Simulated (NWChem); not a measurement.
C2H4ClFSi; SMILES C=C([SiH2]F)Cl

```xyz
9

C     -1.7797     0.3415     0.0000
C     -0.4480     0.4141     0.0000
Cl     0.3887     1.9469     0.0000
Si     0.7204    -1.0454     0.0000
F     -0.1970    -2.3897     0.0000
H     -2.2584    -0.6420     0.0000
H     -2.4166     1.2310     0.0000
H      1.5604    -1.0383    -1.2265
H      1.5604    -1.0383     1.2265
```
Atoms are numbered in this order, from 1.

Computed with NWChem. Medium grid unless said otherwise, to which SCAN and Minnesota functionals are sensitive. Geometry: optimised at PBE0/def2-SVP. B3LYP is NWChem's, with the RPA form of VWN correlation.

Q: Order these by “highest occupied level (eV)”, lowest first: r2SCAN/def2-TZVP; M06-2X/def2-TZVP; PBE/def2-TZVP; PBE0/def2-TZVP; TPSSh/def2-TZVP.

A: M06-2X/def2-TZVP (-9.05), PBE0/def2-TZVP (-7.85), TPSSh/def2-TZVP (-7.18), r2SCAN/def2-TZVP (-6.92), PBE/def2-TZVP (-6.68)
